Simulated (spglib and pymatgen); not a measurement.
# NaTm(Pd₃O₄)₂: a form to analyse

```
CELL_PARAMETERS angstrom
      5.74463     0.00000     0.00000
      0.00000     5.74463     0.00000
      0.00000     0.00000     5.74463
ATOMIC_POSITIONS crystal
  Na 0.50000 0.50000 0.50000
  Tm 0.00000 0.00000 0.00000
  Pd 0.25016 0.00000 0.50000
  Pd 0.74984 0.00000 0.50000
  Pd 0.50000 0.25016 0.00000
  Pd 0.50000 0.74984 0.00000
  Pd 0.00000 0.50000 0.25016
  Pd 0.00000 0.50000 0.74984
  O  0.23860 0.23860 0.23860
  O  0.76140 0.76140 0.76140
  O  0.76140 0.76140 0.23860
  O  0.23860 0.23860 0.76140
  O  0.23860 0.76140 0.76140
  O  0.76140 0.23860 0.23860
  O  0.76140 0.23860 0.76140
  O  0.23860 0.76140 0.23860
```

Task: Compute the reciprocal basis b1, b2, b3 (a_i·b_j = 2π δ_ij).

Result: rows in 1/Å:
```
1.0937  0.0000  0.0000
0.0000  1.0937  0.0000
0.0000  0.0000  1.0937
```

Zone volume 1.308 Å⁻³.

Task: How many irreducible k-points remain of a Γ-centred 6×6×6 mesh, with time reversal?

Result: 24 of 216.

Coordinates from mp-1209959 of the Materials Project (computed, not measured). By spglib and pymatgen, symprec 0.01 Å.
